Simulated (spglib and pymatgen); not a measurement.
**Eu2CuTe4: a form to analyse**

A powder of Eu2CuTe4 is tetragonal.

Simulated powder pattern, Cu Kα, λ = 1.54184 Å (kinematic, ideal powder, no thermal factors, no anomalous dispersion; the 18 strongest lines at most, above 1 %, up to 2θ = 90°):

```tsv
2θ (°)	I/Imax (%)
21.74	12
26.74	19
26.78	21
28.17	9.9
29.58	40
33.50	100
33.54	42
40.26	52
49.02	16
50.00	20
53.37	22
55.08	7.8
58.25	17
63.10	7.9
66.06	17
66.68	7.9
68.90	24
89.99	8.2
```

Problem. Index the lines and give the lattice centring and cell parameters.

Solution. Centring P, a = b = 4.480 Å, c = 9.986 Å, α = β = γ = 90.00°. Lines: 21.74° (101), 26.74° (102), 26.78° (003), 28.17° (110), 29.58° (111), 33.50° (112), 33.54° (103), 40.26° (200), 49.02° (203), 50.00° (105), 53.37° (213), 55.08° (204), 58.25° (220), 63.10° (116), 66.06° (215), 66.68° (311), 68.90° (312), 89.99° (208). The structure behind the pattern has space group P-4m2 (No. 115); the lines alone need not fix it.

Structure: Materials Project mp-1225340, relaxed with DFT. Analysis: spglib and pymatgen, 0.01 Å.
